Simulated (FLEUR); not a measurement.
## Converging the k-point mesh: a (111) slab of Cu (cut from a parent of space group no. 225; 4 atoms in the cell)

```
CELL_PARAMETERS angstrom
      2.56031     0.00000     0.00000
      1.28016     2.21730     0.00000
      0.00000     0.00000    20.27152
ATOMIC_POSITIONS crystal
  Cu 0.00000 0.00000 0.34531
  Cu 0.33333 0.33333 0.44844
  Cu 0.66667 0.66667 0.55156
  Cu 0.00000 0.00000 0.65469
```

Method: PBE, all-electron FLAPW (FLEUR, film geometry), scalar-relativistic valence.

Base settings: Kmax = 3.6 1/bohr; GmaxXC = 10.8 1/bohr; xcFunctional = pbe; jspins = 1; l_soc = F; mode = hist; fermiSmearingEnergy = 0.00367493 Htr; mesh (inpgen div1-3) = 7 7 1; inpgen gamma flag = false; Gmax = 10.8 1/bohr.

Moved along: kpt_gamma.

Only quantities that move along the ladder and can be compared are tabulated.

The starting cell has typed, rounded lattice constants, without a prior relaxation at this level. The slab is cut from that crystal, and its faces are unrelaxed. Its lattice was rescaled by up to half a per cent. Spin polarisation is off. Values depend on the basis (sphere radii, cutoffs, local orbitals), which need not be converged.

```tsv
kpt_div	free energy less the last step's (meV/atom)
3 3 1	-143.21
4 4 1	87.07
5 5 1	-34.92
6 6 1	32.78
7 7 1	-27.50
8 8 1	19.42
9 9 1	-12.36
11 11 1	-2.51
12 12 1	-0.38
15 15 1	1.62
17 17 1	-0.18
20 20 1	-0.75
23 23 1	0.68
28 28 1	-0.03
32 32 1	-0.37
38 38 1	0.00
```

Coarsest kpt_div that holds the free energy within 2 meV/atom of the last step, with all finer ones: 12 12 1; the step before is off by 2.5 meV/atom.
